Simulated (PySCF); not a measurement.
Gas-phase reaction: ZnH₂ + O₂ = Zn(OH)₂

Energies from PySCF (xtb for GFN2), thermal terms from the rigid-rotor harmonic-oscillator model, ideal gas at 1 bar. † marks an energy on the PBE0/def2-TZVP geometry and frequencies; other levels use their own. CCSD(T) freezes the core. Open shells (unrestricted): O₂ (multiplicity 3); the rest are closed-shell singlets. GFN2 has no spin-polarisation term. Zn: all electrons, no relativistic terms. ZnH₂, Zn(OH)₂: computed as isolated molecules; such fragments, hydroxides, amides, oligomers or adducts are transient or little studied in the gas. CCSD(T) isn't extrapolated to the basis-set limit. Warning, point group unlike the PBE0 one: Zn(OH)₂ (GFN2-xTB).

```csv
level,"ΔH°(298 K), kJ"
BLYP/def2-TZVP†,-463
CCSD(T)/def2-SVP†,___
GFN2-xTB,___
PBE/def2-TZVP†,-473
r2SCAN/def2-TZVP†,-483
ωB97M-V/def2-TZVP†,-502
ωB97X-V/def2-TZVP†,___
```

### Question
Fill in the missing entries.

### Answer

- CCSD(T)/def2-SVP†, ΔH°(298 K), kJ: -458
- GFN2-xTB, ΔH°(298 K), kJ: -552
- ωB97X-V/def2-TZVP†, ΔH°(298 K), kJ: -488
